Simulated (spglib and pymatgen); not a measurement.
```yaml
crystal:
  lattice:
    - [0.00000, 4.41022, 4.41022]
    - [4.41022, 0.00000, 4.41022]
    - [4.41022, 4.41022, 0.00000]
  atoms:
    - { symbol: Cs, position: [0.25000, 0.25000, 0.25000] }
    - { symbol: Cs, position: [0.75000, 0.75000, 0.75000] }
    - { symbol: Na, position: [0.50000, 0.50000, 0.50000] }
    - { symbol: Mo, position: [0.00000, 0.00000, 0.00000] }
    - { symbol: F, position: [0.23485, 0.23485, 0.76515] }
    - { symbol: F, position: [0.76515, 0.76515, 0.23485] }
    - { symbol: F, position: [0.76515, 0.23485, 0.23485] }
    - { symbol: F, position: [0.23485, 0.76515, 0.76515] }
    - { symbol: F, position: [0.23485, 0.76515, 0.23485] }
    - { symbol: F, position: [0.76515, 0.23485, 0.76515] }
```

Give the reciprocal lattice vectors (with 2π) and the volume of the Brillouin zone.

rows in 1/Å:
```
-0.7123   0.7123   0.7123
 0.7123  -0.7123   0.7123
 0.7123   0.7123  -0.7123
```

Zone volume 1.446 Å⁻³.

Reduce the Γ-centred 7×7×7 Monkhorst–Pack mesh by symmetry and time reversal: how many points are left?

20 of 343.

The structure is the DFT-relaxed one (GGA, GGA+U or r2SCAN) of Materials Project entry mp-1110968. Analysis: spglib and pymatgen, 0.01 Å.
